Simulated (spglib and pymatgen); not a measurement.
A powder of NaHf$_{2}$(PO$_{4}$)$_{3}$ is trigonal.

Simulated powder pattern, Cu Kα, λ = 1.54184 Å (kinematic, ideal powder, no thermal factors, no anomalous dispersion; the 18 strongest lines at most, above 1 %, up to 2θ = 90°):

```csv
2θ (°),I/Imax (%)
13.90,21
19.36,79
20.05,100
23.22,24
28.01,43
30.94,59
34.69,31
35.09,34
40.75,10
42.57,13
44.50,14
45.49,16
47.48,21
50.83,22
54.56,13
54.84,23
59.31,13
60.39,15
```

Task: Assign Miller indices and find the cell.

Result: Centring R, a = b = 8.8580 Å, c = 22.8803 Å, α = β = 90.00°, γ = 120.00°. Lines: 13.90° (0 1 -1 2), 19.36° (1 0 -1 4), 20.05° (1 1 -2 0), 23.22° (1 1 -2 3), 28.01° (0 2 -2 4), 30.94° (1 1 -2 6), 34.69° (2 1 -3 4), 35.09° (3 0 -3 0), 40.75° (2 2 -4 0), 42.57° (0 3 -3 6)+(3 0 -3 6), 44.50° (1 2 -3 8), 45.49° (1 3 -4 4), 47.48° (2 2 -4 6), 50.83° (2 1 -3 10), 54.56° (3 2 -5 4), 54.84° (4 1 -5 0), 59.31° (1 3 -4 10), 60.39° (1 4 -5 6)+(4 1 -5 6). The structure behind the pattern has space group R-3c, hexagonal axes (No. 167); the lines alone need not fix it.

The structure is the DFT-relaxed one (GGA, GGA+U or r2SCAN) of Materials Project entry mp-40161. Analysis: spglib and pymatgen, 0.01 Å.
